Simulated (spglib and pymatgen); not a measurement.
A powder of Cs2LiMoF6 is cubic.

Simulated powder pattern, Cu Kα, λ = 1.54184 Å (kinematic, ideal powder, no thermal factors, no anomalous dispersion; the 18 strongest lines at most, above 1 %, up to 2θ = 90°):

```csv
2θ (°),I/Imax (%)
17.46,22
20.19,14
28.70,100
33.79,10
35.34,28
41.04,41
44.91,3.5
46.14,7.4
50.84,41
54.17,4.3
59.43,25
62.45,4.0
63.44,3.9
67.31,18
71.08,8.5
74.76,8.1
81.95,22
89.01,3.9
```

Task: Index the lines and give the lattice centring and cell parameters.

Result: With 1/d² = (h² + k² + l²)/a², the values of sin²θ stand in the ratios 3 : 4 : 8 : 11 : 12 : 16 : 19 : 20 : 24 : 27 : 32 : 35 : 36 : 40 : 44 : 48 : 56 : 64. Centring F, a = 8.798 Å, b = 8.798 Å, c = 8.798 Å, α = 90.00°, β = 90.00°, γ = 90.00°. Lines: 17.46° (111), 20.19° (200), 28.70° (220), 33.79° (311), 35.34° (222), 41.04° (400), 44.91° (331), 46.14° (420), 50.84° (422), 54.17° (511)+(333), 59.43° (440), 62.45° (531), 63.44° (442)+(600), 67.31° (620), 71.08° (622), 74.76° (444), 81.95° (642), 89.01° (800). The structure behind the pattern has space group Fm-3m (No. 225); the lines alone need not fix it.

Structure: Materials Project mp-1110974, relaxed with DFT. Worked out with spglib and pymatgen to 0.01 Å.
